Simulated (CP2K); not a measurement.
**Input and output of a self-consistent single point for Hg (P1, 3 atoms in the cell) (CP2K)**

Computed with LDA (Pade form), GPW, DZVP-MOLOPT-SR-GTH basis, GTH-PADE potentials (GTH_POTENTIALS) run with CP2K.

This input was run:

```
&GLOBAL
  PROJECT run
  RUN_TYPE ENERGY_FORCE
  PRINT_LEVEL LOW
&END GLOBAL
&FORCE_EVAL
  METHOD Quickstep
  STRESS_TENSOR ANALYTICAL
  &DFT
    BASIS_SET_FILE_NAME BASIS_MOLOPT
    POTENTIAL_FILE_NAME GTH_POTENTIALS
    &QS
      METHOD GPW
      EPS_DEFAULT 1E-10
    &END QS
    &MGRID
      CUTOFF 500
      REL_CUTOFF 60
      NGRIDS 5
    &END MGRID
    &SCF
      SCF_GUESS ATOMIC
      EPS_SCF 1E-7
      MAX_SCF 100
      ADDED_MOS 7
      &DIAGONALIZATION
        ALGORITHM STANDARD
      &END DIAGONALIZATION
      &MIXING
        METHOD BROYDEN_MIXING
        ALPHA 0.2
        NBUFFER 8
        BETA 1
      &END MIXING
      &SMEAR ON
        METHOD FERMI_DIRAC
        ELECTRONIC_TEMPERATURE [K] 1160.45
      &END SMEAR
    &END SCF
    &KPOINTS
      SCHEME MONKHORST-PACK 5 5 7
    &END KPOINTS
    &XC
      &XC_FUNCTIONAL PADE
      &END XC_FUNCTIONAL
    &END XC
    &PRINT
      &MO
        EIGENVALUES T
        OCCUPATION_NUMBERS T
        NDIGITS 8
        FILENAME mo
        &EACH
          QS_SCF 0
        &END EACH
        ADD_LAST NUMERIC
      &END MO
      &MULLIKEN OFF
      &END MULLIKEN
    &END PRINT
  &END DFT
  &SUBSYS
    &CELL
      A 5.46670000 0.00000000 0.00000000
      B -2.73335000 4.73430100 0.00000000
      C 0.00000000 0.00000000 3.18522000
      PERIODIC XYZ
    &END CELL
    &COORD
      Hg      -0.14458875     3.11967711     1.53810452
      Hg       2.77570872     1.61284852     1.58449406
      Hg       0.10223002     0.00177536     0.06261824
    &END COORD
    &KIND Hg
      BASIS_SET DZVP-MOLOPT-SR-GTH-q12
      POTENTIAL GTH-PADE-q12
    &END KIND
  &END SUBSYS
  &PRINT
    &FORCES ON
    &END FORCES
    &STRESS_TENSOR ON
    &END STRESS_TENSOR
  &END PRINT
&END FORCE_EVAL
```

Log, with long lists cut:

```
 GLOBAL| Method name                                                        CP2K
 GLOBAL| Project name                                                        run
 GLOBAL| Run type                                                   ENERGY_FORCE

 TOTAL NUMBERS AND MAXIMUM NUMBERS

  Total number of            - Atomic kinds:                                   1
                             - Atoms:                                          3
                             - Shell sets:                                     3
                             - Shells:                                        21
                             - Primitive Cartesian functions:                 18
                             - Cartesian basis functions:                     90
                             - Spherical basis functions:                     75

  Maximum angular momentum of- Orbital basis functions:                        3
                             - Local part of the GTH pseudopotential:          0
                             - Non-local part of the GTH pseudopotential:      4

 SCF PARAMETERS         Density guess:                                    ATOMIC
                        max_scf:                                             100
                        max_diis:                                              4
                        eps_scf:                                        1.00E-07
                        eps_diis:                                       1.00E-01
                        eps_eigval:                                     1.00E-05
                        level_shift [a.u.]:                             0.000000
                        added MOs                                         7    0
                        Mixing method:                            BROYDEN_MIXING
                                                charge density mixing in g-space
                        Smear method:                                FERMI_DIRAC
                        Electronic temperature [K]:                       1160.5
                        Electronic temperature [a.u.]:                  3.67E-03
                        Accuracy threshold:                             1.00E-10
                        No outer SCF

 Extrapolation method: initial_guess

 Number of electrons:                                                         36
 Number of occupied orbitals:                                                 18
 Number of molecular orbitals:                                                25

 Number of orbital functions:                                                 75
 Number of independent orbital functions:                                     75

 SCF WAVEFUNCTION OPTIMIZATION

  Step     Update method      Time    Convergence         Total energy    Change
     1 NoMix/Diag. 0.20E+00      -     0.35623742      -123.7043875456 -1.24E+02
     2 Broy./Diag. 0.20E+00      -     0.03399683      -125.1751836868 -1.47E+00
     3 Broy./Diag. 0.20E+00      -     0.09679044      -124.2306646997  9.45E-01
     4 Broy./Diag. 0.20E+00      -     0.00430939      -123.4827685331  7.48E-01
     5 Broy./Diag. 0.20E+00      -     0.00362777      -123.4927694071 -1.00E-02
     6 Broy./Diag. 0.20E+00      -     0.00044839      -123.5115790502 -1.88E-02
     7 Broy./Diag. 0.20E+00      -     0.00035377      -123.5161060693 -4.53E-03
   [... 4 lines left out ...]
    12 Broy./Diag. 0.20E+00      -     0.00000336      -123.5146283276  2.22E-05
    13 Broy./Diag. 0.20E+00      -     0.00000193      -123.5146396606 -1.13E-05
    14 Broy./Diag. 0.20E+00      -     0.00000014      -123.5146413427 -1.68E-06
    15 Broy./Diag. 0.20E+00      -     0.00000016      -123.5146404263  9.16E-07
    16 Broy./Diag. 0.20E+00      -     0.00000002      -123.5146400579  3.68E-07

  *** SCF run converged in    16 steps ***

  Electronic density on regular grids:        -35.9999999986        0.0000000014
  Core density on regular grids:               35.9999999951       -0.0000000049
  Total charge density on r-space grids:       -0.0000000035
  Total charge density g-space grids:          -0.0000000035

  Overlap energy of the core charge distribution:               0.00000000011026
  Self energy of the core charge distribution:               -213.79815797599190
  Core Hamiltonian energy:                                     64.91848762203594
  Hartree energy:                                              42.86765296293135
  Exchange-correlation energy:                                -17.50207022502910
  Electronic entropic energy:                                  -0.00055244191926
  Fermi energy:                                                 0.19316973516767

  Total energy:                                              -123.51464005787078
  Total energy (extrapolated to T->0):                       -123.51436383691114

 ENERGY| Total FORCE_EVAL ( QS ) energy [hartree]           -123.514639967679315

 FORCES| Atomic forces [hartree/bohr]
 FORCES|   Atom     x               y               z               |f|
 FORCES|      1  4.92450226E-03  1.81884884E-03 -9.20752176E-05   5.25046774E-03
 FORCES|      2 -4.00853685E-03 -2.39637545E-03 -1.09856920E-04   4.67151491E-03
 FORCES|      3 -9.15858679E-04  5.77400373E-04  2.01765853E-04   1.10131638E-03
 FORCES| Sum     1.06732350E-07 -1.26240048E-07 -1.66284724E-07
 FORCES| Total atomic force                                       2.34475913E-07

 STRESS| Analytical stress tensor [bar]
 STRESS|                        x                   y                   z
 STRESS|      x       -3.63314903781E+04   4.67273915426E+03   1.57199635468E+01
 STRESS|      y        4.67273915426E+03  -4.10923331543E+04  -2.13027448802E+02
 STRESS|      z        1.57199635468E+01  -2.13027448802E+02  -4.50016337975E+04
 STRESS| 1/3 Trace                                            -4.08084857766E+04
```

The run converged in 16 iterations.

The starting cell comes from a database of computed structures (which also holds hypothetical and non-ambient phases and stackings), without a prior relaxation at this level. Its atoms were displaced at random from the sites of space group no. 191. Values carry the incompleteness of an atom-centred basis. With a pressure of about -4 GPa the cell is away from its equilibrium volume at this level.

Cost on one core of a shared machine: roughly 60 s.
